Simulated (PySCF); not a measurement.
Gas-phase reaction: B(OH)₃ + BH₃ → 2 B + 3 H₂O

Energies from PySCF (xtb for GFN2), thermal terms from the rigid-rotor harmonic-oscillator model, ideal gas at 1 bar. † marks an energy on the PBE0/def2-TZVP geometry and frequencies; other levels use their own. CCSD(T) freezes the core. Open shells (unrestricted): B (multiplicity 2); the rest are closed-shell singlets. GFN2 has no spin-polarisation term. Spin-orbit splitting is ignored; it lowers the true energy and changes the entropy of B. CCSD(T) isn't extrapolated to the basis-set limit.

PBE/def2-SVP gives ΔH°(298 K) = 1462 kJ.

**Question.** What do CCSD(T)/def2-TZVPP†, r2SCAN/def2-TZVP†, GFN2-xTB give?

**Answer.** CCSD(T)/def2-TZVPP†: 1294 kJ; r2SCAN/def2-TZVP†: 1390 kJ; GFN2-xTB: 1863 kJ. For scale, ΔH°(298 K) is 1462 kJ at this level, 1372 kJ at ωB97M-V/def2-TZVP†, and runs from 1218 to 1863 kJ over the 20 levels computed († marks an energy on the PBE0/def2-TZVP geometry).
